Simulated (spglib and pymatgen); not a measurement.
```cif
data_Al6Tb2
_chemical_formula_sum 'Tb2 Al6'
_space_group_name_H-M_alt 'P63/mmc'
_space_group_IT_number 194
_space_group_name_Hall '-P 6c 2c'
_cell_length_a 6.27589
_cell_length_b 6.27589
_cell_length_c 4.58652
_cell_angle_alpha 90.000
_cell_angle_beta 90.000
_cell_angle_gamma 120.000
loop_
_atom_site_label
_atom_site_type_symbol
_atom_site_symmetry_multiplicity
_atom_site_Wyckoff_symbol
_atom_site_fract_x
_atom_site_fract_y
_atom_site_fract_z
_atom_site_occupancy
Tb1 Tb 2 d 0.66667 0.33333 0.25000 1
Al1 Al 6 h 0.14512 0.29023 0.25000 1
```

### Question
Decompose the zone-centre vibrations into irreducible representations and say which are IR or Raman active.

### Answer
Point group 6/mmm, 8 atoms in the primitive cell, 24 modes. Γ = A1g + A2g + 2B1g + E1g + 3E2g + 2A2u + B1u + B2u + 3E1u + E2u. Acoustic: A2u + E1u. IR active: A2u + 2E1u. Raman active: A1g + E1g + 3E2g. Silent: A2g + 2B1g + B1u + B2u + E2u. (Labels as in phonopy's character tables, standard setting.)

The structure is the DFT-relaxed one (GGA, GGA+U or r2SCAN) of Materials Project entry mp-867232. Worked out with spglib and pymatgen to 0.01 Å.
